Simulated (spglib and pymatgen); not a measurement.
**K4MnBr6: a form to analyse**

A powder of K₄MnBr₆ is trigonal.

Simulated powder pattern, Cu Kα, λ = 1.54184 Å (kinematic, ideal powder, no thermal factors, no anomalous dispersion; the 18 strongest lines at most, above 1 %, up to 2θ = 90°):

| 2θ (°) | I/Imax (%) |
|---|---|
| 13.93 | 28 |
| 14.00 | 18 |
| 22.21 | 16 |
| 24.21 | 16 |
| 24.33 | 18 |
| 29.96 | 49 |
| 31.50 | 53 |
| 31.60 | 13 |
| 33.15 | 100 |
| 34.47 | 20 |
| 37.62 | 10 |
| 42.79 | 14 |
| 45.12 | 11 |
| 46.52 | 13 |
| 49.95 | 16 |
| 50.78 | 15 |
| 60.31 | 9.8 |
| 64.10 | 13 |

What lattice and cell parameters give these lines?

Centring R, a = 12.651 Å, b = 12.651 Å, c = 15.613 Å, α = 90.00°, β = 90.00°, γ = 120.00°. Lines: 13.93° (0 1 -1 2), 14.00° (1 1 -2 0), 22.21° (2 1 -3 1), 24.21° (1 0 -1 4), 24.33° (1 2 -3 2), 29.96° (1 3 -4 1), 31.50° (2 1 -3 4), 31.60° (3 1 -4 2), 33.15° (2 2 -4 3), 34.47° (0006), 37.62° (4 1 -5 0), 42.79° (3 2 -5 4), 45.12° (2 2 -4 6), 46.52° (5 1 -6 1), 49.95° (6 0 -6 0), 50.78° (1 3 -4 7), 60.31° (5 3 -8 2)+(0 7 -7 2), 64.10° (3 5 -8 4)+(7 0 -7 4). The structure behind the pattern has space group R-3c, hexagonal axes (No. 167); the lines alone need not fix it.

Structure: Materials Project mp-29637, relaxed with DFT. By spglib and pymatgen, symprec 0.01 Å.
